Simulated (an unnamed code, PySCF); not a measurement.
The unnamed code was given this input:
Input for the unnamed code:
```yaml
crystal:
  periodic: [false, false, false]
  atoms:
    - {symbol: C, position_ang: [-0.42358987, 0.04211197, 0.18653528]}
    - {symbol: C, position_ang: [0.74588654, -0.07415368, -0.32846431]}
    - {symbol: H, position_ang: [-0.65829888, 0.73527653, 0.98225098]}
    - {symbol: H, position_ang: [-1.27548111, -0.54302623, -0.13067682]}
basis:
  gaussian:
    orbitals: def2-SVPD
magnetization: {spin_polarized: false}
correlation: {method: mp2, electrons: outside_noble_gas}
accuracy: high
```

**Question.** Convert this to an input for PySCF.

**Answer.** Several could match; the one computed here: 
```python
from pyscf import gto, scf, mp

mol = gto.M(
    atom='''
C    -0.42358987    0.04211197    0.18653528
C     0.74588654   -0.07415368   -0.32846431
H    -0.65829888    0.73527653    0.98225098
H    -1.27548111   -0.54302623   -0.13067682
''',
    basis='def2-svpd',
    verbose=4,
)

mf = scf.RHF(mol)
mf.kernel()

pt = mp.MP2(mf, frozen=2)
pt.kernel()
print('E(MP2) = %.10f' % pt.e_tot)
```

Both were run: the unnamed code gave -76.945881 Eh and PySCF -76.945881 Eh, 0.000 mEh apart.
